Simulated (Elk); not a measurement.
Troubleshooting Elk: a failed run on HfN (I4_1md, 4 atoms in the cell). The aim is a self-consistent single point with DFT, PBE, all-electron FP-LAPW, Elk's shipped species files, default APW+lo basis.

Input as run:

```
tasks
  0

xctype
  20

rgkmax
  7.0

rmtscf
  0.85

stype
  3

swidth
  0.00367493

avec
   -2.7814255219    2.7814255219    9.4165411838
    2.7814255219   -2.7814255219    9.4165411838
    2.7814255219    2.7814255219   -9.4165411838

sppath
  'species/'

atoms
  2   : nspecies
  'Hf.in'   : spfname
  2   : natoms; atposl, bfcmt below
  0.7500000000  0.7500000000  0.0000000000    0.0 0.0 0.0
  0.5000000000  0.0000000000  0.5000000000    0.0 0.0 0.0
  'N.in'   : spfname
  2   : natoms; atposl, bfcmt below
  0.1660000000  0.1660000000  0.0000000000    0.0 0.0 0.0
  0.9160000000  0.4160000000  0.5000000000    0.0 0.0 0.0

ngridk
  5 5 5

vkloff
  1.0 1.0 1.0
```

Output (repeated stretches shortened):

```
│ Elk code version 10.2.4 started │

Error(readinput): vkloff components should be in [0,1) :    1.000000000       1.000000000       1.000000000
```

Question: Read the log: what does the program object to, and what is the fix?

Answer: The fault is a mesh shift typed as a flag of 1. The shift is counted in steps of the mesh here, so half a step is 0.5; the flag 1 belongs to another code's convention. To fix it, type 0.5 for half a step, or no shift. The program stopped before any SCF iteration.

An input that runs soundly differs in these lines (not the only fix; some lines may just follow from the change or write a value another way):
```diff
-vkloff
-  1.0 1.0 1.0
-
```

With that input, the run converged in 17 iterations: free energy E − TS -824657.0455 eV; pressure from finite strains at a fixed basis (rough; not comparable with other codes) 29.26 GPa; Fermi level (on the code's own zero) 14.27 eV (DFT, PBE, all-electron FP-LAPW, Elk's shipped species files, default APW+lo basis).

On the sound input: the starting cell was generated: these elements placed on a structure prototype, without a prior relaxation; it need not be a known phase or ordering of this composition. Its lattice was rescaled by a random factor within 2.5 % of one. Values depend on the basis (sphere radii, cutoffs, local orbitals), which need not be converged. Without a gap this mesh is coarse (it stands for a supercell whose shortest vector is 15 Å).
